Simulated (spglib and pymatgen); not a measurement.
Total pair distribution g(r) of the ideal crystal, all pairs weighted alike, broadened by a Gaussian of σ = 0.08 Å:

```tsv
r (Å)	g(r)
2.2	0.00
2.3	0.01
2.4	0.26
2.5	2.06
2.6	4.11
2.7	3.94
2.8	2.35
2.9	1.51
3.0	0.76
3.1	0.11
3.2	0.23
3.3	0.65
3.4	0.51
3.5	1.13
3.6	2.49
3.7	2.19
3.8	0.69
3.9	0.06
4.0	0.00
4.1	0.05
4.2	0.44
4.3	1.30
4.4	1.31
4.5	0.37
4.6	0.05
4.7	0.33
4.8	1.17
4.9	1.58
5.0	1.62
5.1	1.64
5.2	2.23
5.3	1.98
5.4	0.94
5.5	1.30
5.6	1.04
5.7	0.71
5.8	0.57
5.9	0.13
6.0	0.01
```

Pick the candidate that matches the pair distribution.
A) TiAs, P6₃/mmc (No. 194), a = b = 3.6802 Å, c = 6.0237 Å, α = β = 90.00°, γ = 120.00°
B) TiAs, P6₃/mmc (No. 194), a = b = 3.6444 Å, c = 12.0435 Å, α = β = 90.00°, γ = 120.00°
C) Ti4As3, I-43d (No. 220), a = b = c = 7.6689 Å, α = β = γ = 90.00°
D) AlAs, F-43m (No. 216), a = b = c = 5.6758 Å, α = β = γ = 90.00°

C, Ti4As3, I-43d (No. 220), a = b = c = 7.6689 Å, α = β = γ = 90.00°

Other candidates: AlAs, DFT-relaxed, Materials Project mp-2172; TiAs, DFT-relaxed, Materials Project mp-1822; TiAs, DFT-relaxed, Materials Project mp-10052.

The structure is the DFT-relaxed one (GGA, GGA+U or r2SCAN) of Materials Project entry mp-567082. By spglib and pymatgen, symprec 0.01 Å.
